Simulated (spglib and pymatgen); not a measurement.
```yaml
crystal:
  lattice:
    - [4.66994, 2.69619, 2.42511]
    - [-4.66994, 2.69619, 2.42511]
    - [0.00000, -5.39238, 2.42511]
  atoms:
    - { symbol: Tm, position: [0.00000, 0.00000, 0.00000] }
    - { symbol: Al, position: [0.00000, 0.55500, 0.44501] }
    - { symbol: Al, position: [0.44500, 0.00000, 0.55500] }
    - { symbol: Al, position: [0.55500, 0.44500, 0.00000] }
    - { symbol: B, position: [0.05581, 0.50000, 0.94419] }
    - { symbol: B, position: [0.94419, 0.05581, 0.50000] }
    - { symbol: B, position: [0.50000, 0.94419, 0.05581] }
    - { symbol: B, position: [0.50000, 0.50000, 0.50000] }
    - { symbol: O, position: [0.50000, 0.09238, 0.90762] }
    - { symbol: O, position: [0.90762, 0.50000, 0.09238] }
    - { symbol: O, position: [0.09238, 0.90762, 0.50000] }
    - { symbol: O, position: [0.50000, 0.35131, 0.64869] }
    - { symbol: O, position: [0.64869, 0.50000, 0.35131] }
    - { symbol: O, position: [0.35131, 0.64869, 0.50000] }
    - { symbol: O, position: [0.63100, 0.78176, 0.02871] }
    - { symbol: O, position: [0.02871, 0.63100, 0.78176] }
    - { symbol: O, position: [0.78176, 0.02871, 0.63100] }
    - { symbol: O, position: [0.97129, 0.21824, 0.36900] }
    - { symbol: O, position: [0.21824, 0.36900, 0.97129] }
    - { symbol: O, position: [0.36900, 0.97129, 0.21824] }
```

Q: Convert this structure to an XYZ file.

A: 
```xyz
20
Lattice="4.6699 2.6962 2.4251 -4.6699 2.6962 2.4251 0.0000 -5.3924 2.4251" Properties=species:S:1:pos:R:3 pbc="T T T"
Tm     4.6699     2.6962     2.4251
Al     2.0781     1.7929     4.8502
Al    -2.5918     0.9033     4.8502
Al     0.5136    -2.6962     4.8502
B     -2.0743    -3.5929     3.6377
B      4.1487     0.0000     3.6377
B     -2.0743     3.5929     3.6377
B      0.0000     0.0000     3.6377
O      1.9036    -3.2971     3.6377
O      1.9036     3.2971     3.6377
O     -3.8071     0.0000     3.6377
O      0.6944    -1.2027     3.6377
O      0.6944     1.2027     3.6377
O     -1.3887     0.0000     3.6377
O     -0.7040     3.6543     3.4957
O     -2.8127    -2.4368     3.4957
O      3.5167    -1.2174     3.4957
O      3.5167     1.2174     3.7796
O     -0.7040    -3.6543     3.7796
O     -2.8127     2.4368     3.7796
```

Structure: Materials Project mp-13516, relaxed with DFT. By spglib and pymatgen, symprec 0.01 Å.
